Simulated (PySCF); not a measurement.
Gas-phase reaction: 6 BH₂F = 2 B₂H₆ + 2 BF₂ + F₂

Method: PySCF energies plus ideal-gas RRHO corrections (1 bar). † marks an energy on the PBE0/def2-TZVP geometry and frequencies. MP2 and CCSD(T) freeze the core. Open shells (unrestricted): BF₂ (multiplicity 2); the rest are closed-shell singlets. BH₂F: computed as isolated molecules; such fragments, hydroxides, amides, oligomers or adducts are transient or little studied in the gas. MP2 isn't extrapolated to the basis-set limit. CCSD(T) isn't extrapolated to the basis-set limit.

```csv
level,"ΔH°(298 K), kJ"
BLYP/def2-TZVP†,921
CCSD(T)/def2-SVP†,963
M06-2X/def2-TZVP†,…
MP2/def2-SVP†,…
MP2/def2-TZVPP†,…
LDA/def2-TZVP†,779
```

Question: Some entries are withheld; supply them.

Answer: 
- M06-2X/def2-TZVP†, ΔH°(298 K), kJ: 941
- MP2/def2-SVP†, ΔH°(298 K), kJ: 979
- MP2/def2-TZVPP†, ΔH°(298 K), kJ: 955
